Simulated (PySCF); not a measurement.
C2H3BO3, SMILES O=C1COB1O. Geometry optimised at TPSSh-D3(BJ)/def2-SVP. The structure was generated by enumeration, and PubChem lists no compound with its InChIKey, so it may never have been made. Other conformers were not sampled.

Method: TPSSh-D3(BJ)/def2-SVP in PySCF.

Harmonic wavenumbers (cm⁻¹): 157, 254, 287, 499, 499, 616, 648, 695, 920, 943, 969, 1001, 1154, 1194, 1308, 1462, 1549, 1877, 3050, 3121, 3836. Rotational constants (GHz): 5.907, 3.456, 2.212; symmetry number 1.

Task: Work out the zero-point energy and the ideal-gas rigid-rotor harmonic-oscillator thermochemistry at 298.15 K and 1 atm.

Result: ZPE = ½ Σ hcν = ½ × 26039 cm⁻¹ = 37.23 kcal/mol. H − E(el) = 41.25 kcal/mol. Entropy in cal/(mol K): translation 39.26, rotation 26.37, vibration 8.80, total 74.43. G − E(el) = 19.06 kcal/mol. Cp = 21.03 cal/(mol K).
